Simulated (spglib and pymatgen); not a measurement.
```cif
data_Ge6Sc10
_chemical_formula_sum 'Sc10 Ge6'
_space_group_name_H-M_alt 'P63/mcm'
_space_group_IT_number 193
_space_group_name_Hall '-P 6c 2'
_cell_length_a 7.94301
_cell_length_b 7.94301
_cell_length_c 5.91241
_cell_angle_alpha 90.000
_cell_angle_beta 90.000
_cell_angle_gamma 120.000
loop_
_atom_site_label
_atom_site_type_symbol
_atom_site_symmetry_multiplicity
_atom_site_Wyckoff_symbol
_atom_site_fract_x
_atom_site_fract_y
_atom_site_fract_z
_atom_site_occupancy
Sc1 Sc 4 d 0.33333 0.66667 0.00000 1
Sc2 Sc 6 g 0.24083 0.24083 0.75000 1
Ge1 Ge 6 g 0.39335 0.39335 0.25000 1
```

Q: List the strongest reflections for neutron radiation (λ = 1.5401 Å).

A: Simulated powder pattern, neutron, λ = 1.5401 Å (kinematic, ideal powder, no thermal factors, coherent scattering alone; the 30 strongest lines at most, above 1 %, up to 2θ = 90°):

```
2θ (°)  I/Imax (%)         hkl
------  ----------  ----------
25.88          6.1  (2 0 -2 0)
30.20           13      (0002)
32.94           22  (1 0 -1 2)
34.46           33  (2 1 -3 0)
37.76          100  (2 1 -3 1)
37.90           82  (1 1 -2 2)
39.25           41  (3 0 -3 0)
48.29          8.0  (2 2 -4 1)
50.19          8.1  (3 1 -4 1)
55.70           33  (2 2 -4 2)
57.42          6.0  (3 1 -4 2)
58.72           47  (2 1 -3 3)
60.67           19  (3 2 -5 1)
61.73           21  (4 1 -5 0)
62.40           29  (4 0 -4 2)
62.79           20      (0004)
67.16          6.6  (3 2 -5 2)
68.07          7.1  (5 0 -5 0)
70.25          5.6  (4 1 -5 2)
72.65           16  (4 2 -6 0)
73.18           18  (3 3 -6 1)
73.64           19  (2 1 -3 4)
76.25           39  (5 0 -5 2)
76.61           29  (3 0 -3 4)
77.11          6.8  (5 1 -6 0)
77.38           14  (3 2 -5 3)
79.10           13  (5 1 -6 1)
79.19           18  (3 3 -6 2)
87.78          5.3  (4 3 -7 1)
88.97           15  (3 3 -6 3)
```

Structure: Materials Project mp-17190, relaxed with DFT. Analysis: spglib and pymatgen, 0.01 Å.
